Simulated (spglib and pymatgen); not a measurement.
Space group Pnma (No. 62); a = 15.366 Å, b = 3.148 Å, c = 5.125 Å, α = 90.00°, β = 90.00°, γ = 90.00°

```tsv
atom	site	symmetry	x	y	z
Re	4c	.m.	0.1500	0.2500	0.1493
P	4c	.m.	0.0126	0.2500	0.3539
P	4c	.m.	0.3820	0.2500	0.3213
P	4c	.m.	0.2066	0.7500	0.4778
```

Task: Decompose the zone-centre vibrations into irreducible representations and say which are IR or Raman active.

Result: Point group mmm, 16 atoms in the primitive cell, 48 modes. Γ = 8Ag + 4B1g + 8B2g + 4B3g + 4Au + 8B1u + 4B2u + 8B3u. Acoustic: B1u + B2u + B3u. IR active: 7B1u + 3B2u + 7B3u. Raman active: 8Ag + 4B1g + 8B2g + 4B3g. Silent: 4Au. (Labels as in phonopy's character tables, standard setting.)

Coordinates from mp-1188155 of the Materials Project (computed, not measured). Analysis: spglib and pymatgen, 0.01 Å.
